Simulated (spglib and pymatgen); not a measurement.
## Ba3NaOs2O9: a form to analyse

Ba3NaOs2O9: hexagonal, a = 5.9250 Å, b = 5.9250 Å, c = 14.3346 Å, α = 90.00°, β = 90.00°, γ = 120.00°.

Task: Compute d for (-1 -2 3) and (2 2 -1) and their interplanar angle.

Result: d(-1 -2 3) = 1.797 Å, d(2 2 -1) = 1.473 Å, angle between normals 160.7°; both lie in the zone [-4 5 2].

Task: Compute d for (-1 1 0) and (-2 0 3) and their interplanar angle.

Result: d(-1 1 0) = 5.131 Å, d(-2 0 3) = 2.260 Å, angle between normals 63.9°; both lie in the zone [332].

Task: Compute d for (2 1 -2) and (310) and their interplanar angle.

Result: d(2 1 -2) = 1.872 Å, d(310) = 1.423 Å, angle between normals 16.0°; both lie in the zone [2 -6 -1].

Structure: Materials Project mp-542208, relaxed with DFT. Worked out with spglib and pymatgen to 0.01 Å.
